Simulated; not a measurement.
Input (RI-MP2/def2-TZVPPD):
A basis named .json is the Basis Set Exchange file of that set.

Input for the program:
```yaml
crystal:
  periodic: [false, false, false]
  atoms:
    - {symbol: Mo, position_ang: [0.00238230, 0.00785297, -0.21397566]}
    - {symbol: F, position_ang: [1.73549190, 0.00011093, 0.51933710]}
    - {symbol: F, position_ang: [-1.74660930, -0.03675815, 0.47921597]}
basis:
  gaussian:
    orbitals: def2-TZVPPD.json
    fitting: {mean_field: def2-universal-jkfit, correlation: def2-TZVPPD-RIFIT.json}
total_charge: -1
magnetization: {spin_polarized: true, initial_magnetization: 3}
correlation: {method: mp2, electrons: outside_noble_gas}
```

Output:

```
Functional definition: HF
integrals: 0.06 GiB planned
409 factors; integrals over basis functions are off by at most 1.6e0 eV
360 factors; integrals over basis functions are off by at most 1.4e0 eV
mean field: 0.29 GiB planned
mean field evaluation 1: about -7251.3478 eV, gradient 2.0e1 eV
mean field evaluation 2: about -7253.7215 eV, gradient 1.2e1 eV
mean field evaluation 4: about -7254.6016 eV, gradient 2.2e0 eV
mean field evaluation 8: about -7254.8886 eV, gradient 4.9e-1 eV
mean field evaluation 16: about -7252.8525 eV, gradient 7.4e-3 eV
mean field evaluation 32: about -7253.0351 eV, gradient 5.8e0 eV
mean field evaluation 64: about -7254.7117 eV, gradient 1.0e0 eV
mean field evaluation 96: about -7253.0351 eV, gradient 5.8e0 eV
mean field evaluation 128: about -7253.5956 eV, gradient 3.5e0 eV
mean field -7254.91850389 eV, -266.6133374575 hartree, gradient 2.4e-6 eV, S^2 4.308813; 18 other end points of the search recorded, 0 dependent functions left out
6 core orbitals not correlated
reference -7254.91850389 eV, -266.6133374575 hartree; 12, 9 occupied and 118, 121 virtual orbitals, 360 factors
second order -17.70086219 eV of doubles, -0.00000000 eV of singles
Total energy: -7272.61936608 eV, -267.2638321449 hartree
```

This state (charge -1, quartet) is run at the relaxed geometry of the species with charge 0 and multiplicity 5.

The determinant is spin-contaminated: <S^2> is 4.31 against 3.75 for a pure state.
